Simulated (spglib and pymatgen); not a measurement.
Nb₄NiP in P4/mcc

Space group P4/mcc (No. 124); a = 6.1643 Å, b = 6.1643 Å, c = 4.9912 Å, α = 90.00°, β = 90.00°, γ = 90.00°

```tsv
atom	site	symmetry	x	y	z
Nb	8m	m..	0.3396	0.1643	0.0000
Ni	2a	422	0.0000	0.0000	0.2500
P	2c	422	0.5000	0.5000	0.2500
```

In the conventional cell, repeated periodically, the Ni atom at (0.0000, 0.0000, 0.2500) of the first cell is replaced by Sc; no atom relaxes.

Question: Which space group has the crystal after this change?

Answer: Tetragonal, point group 422 (order 8, from 16), Pearson symbol tP12. Geometry alone; nothing is said of energy. Sites in one of the equivalent settings:

Space group P422 (No. 89); a = 6.1643 Å, b = 6.1643 Å, c = 4.9912 Å, α = 90.00°, β = 90.00°, γ = 90.00°

```csv
atom,site,symmetry,x,y,z
Nb,8p,1,0.1643,0.3396,0.2500
Sc,1a,422,0.0000,0.0000,0.0000
Ni,1b,422,0.0000,0.0000,0.5000
P,1c,422,0.5000,0.5000,0.0000
P,1d,422,0.5000,0.5000,0.5000
```

Structure: Materials Project mp-1103609, relaxed with DFT. Worked out with spglib and pymatgen to 0.01 Å.
